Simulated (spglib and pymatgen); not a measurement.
Space group C2/m (No. 12); a = 16.2459 Å, b = 3.6124 Å, c = 15.0132 Å, α = γ = 90.00°, β = 104.41°

| atom | site | symmetry | x | y | z |
|---|---|---|---|---|---|
| Hf | 2a | 2/m | 0.0000 | 0.0000 | 0.0000 |
| Hf | 2d | 2/m | 0.0000 | 0.5000 | 0.5000 |
| Hf | 4i | m | 0.0692 | 0.5000 | 0.1708 |
| Hf | 4i | m | 0.1963 | 0.0000 | 0.3100 |
| Hf | 4i | m | 0.2926 | 0.5000 | 0.2026 |
| Hf | 4i | m | 0.3374 | 0.0000 | 0.0291 |
| Hf | 4i | m | 0.0029 | 0.0000 | 0.6659 |
| Hf | 4i | m | 0.1786 | 0.0000 | 0.5423 |
| As | 4i | m | 0.1742 | 0.0000 | 0.1111 |
| As | 4i | m | 0.3744 | 0.0000 | 0.5998 |
| As | 4i | m | 0.3703 | 0.0000 | 0.3379 |
| As | 4i | m | 0.0640 | 0.0000 | 0.8511 |

**Question.** Decompose the zone-centre vibrations into irreducible representations and say which are IR or Raman active.

**Answer.** Point group 2/m, 22 atoms in the primitive cell, 66 modes. Γ = 20Ag + 10Bg + 12Au + 24Bu. Acoustic: Au + 2Bu. IR active: 11Au + 22Bu. Raman active: 20Ag + 10Bg. Silent: none. (Labels as in phonopy's character tables, standard setting.)

Structure: Materials Project mp-1192251, relaxed with DFT. Worked out with spglib and pymatgen to 0.01 Å.
